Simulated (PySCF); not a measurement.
Gas-phase reaction: 2 BF₃.H₂O + B ⇌ 2 BF₂OH + BH₂F + F

Energies from PySCF, thermal terms from the rigid-rotor harmonic-oscillator model, ideal gas at 1 bar. † marks an energy on the PBE0/def2-TZVP geometry and frequencies. MP2 and CCSD(T) freeze the core. Open shells (unrestricted): B (multiplicity 2), F (multiplicity 2); the rest are closed-shell singlets. Spin-orbit splitting is ignored; it lowers the true energy and changes the entropy of B, F. Adducts (BF₃.H₂O) have no counterpoise correction, and HF, PBE, BLYP, B3LYP and PBE0 lack dispersion. BF₃.H₂O, BF₂OH, BH₂F: computed as isolated molecules; such fragments, hydroxides, amides, oligomers or adducts are transient or little studied in the gas. MP2 isn't extrapolated to the basis-set limit. CCSD(T) isn't extrapolated to the basis-set limit.

| level | ΔH°(298 K), kJ |
|---|---|
| CCSD(T)/def2-SVP† | -183 |
| MP2/def2-SVP† | -185 |
| PBE0/def2-SVP† | ? |
| r2SCAN/def2-TZVP† | ? |
| ωB97X-V/def2-TZVP† | -196 |

**Question.** Fill in the missing entries.

**Answer.** 
- PBE0/def2-SVP†, ΔH°(298 K), kJ: -192
- r2SCAN/def2-TZVP†, ΔH°(298 K), kJ: -197
